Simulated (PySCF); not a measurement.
Gas-phase reaction: 2 WO2(OH)2 + 6 O → W2O6 + 4 HO2

Energies from PySCF, thermal terms from the rigid-rotor harmonic-oscillator model, ideal gas at 1 bar. † marks an energy on the PBE0/def2-TZVP geometry and frequencies; other levels use their own. CCSD(T) freezes the core. Open shells (unrestricted): O (multiplicity 3, electronic degeneracy 9), HO2 (multiplicity 2); the rest are closed-shell singlets. Spin-orbit splitting is ignored; it lowers the true energy and changes the entropy of O. W: scalar-relativistic def2 core potential, no spin-orbit coupling. No R ln 2 is added for the mirror-image form of WO2(OH)2. W2O6: computed as isolated molecules; such fragments, hydroxides, amides, oligomers or adducts are transient or little studied in the gas. CCSD(T) isn't extrapolated to the basis-set limit. The harmonic model lacks anharmonicity and excited electronic states, which grow with temperature; levels with a mode under 35 cm⁻¹ are left out. Soft modes under 120 cm⁻¹ make the harmonic entropy rough for W2O6. Warning, large T1 diagnostic: W2O6, WO2(OH)2 (CCSD(T)/def2-SVP†).

| level | ΔE electronic, kJ | ΔH°(298 K), kJ | ΔS°(298 K), J/K | ΔG°(1200 K), kJ |
|---|---|---|---|---|
| BLYP/def2-TZVP† | -1021 | -1000 | -334 | -556 |
| CCSD(T)/def2-SVP† | -641 | -620 | -334 | -176 |
| HF/def2-TZVP† | 292 | 312 | -334 | 756 |
| PBE0/def2-SVP† | -871 | -850 | -334 | -406 |
| PBE0/def2-TZVP | -871 | -850 | -334 | -407 |
| ωB97M-V/def2-TZVP† | -864 | -843 | -334 | -400 |
| ωB97X-V/def2-TZVP† | -897 | -876 | -334 | -432 |
ΔH° is lowest at BLYP/def2-TZVP† and highest at HF/def2-TZVP†. No reference value is set beside these.
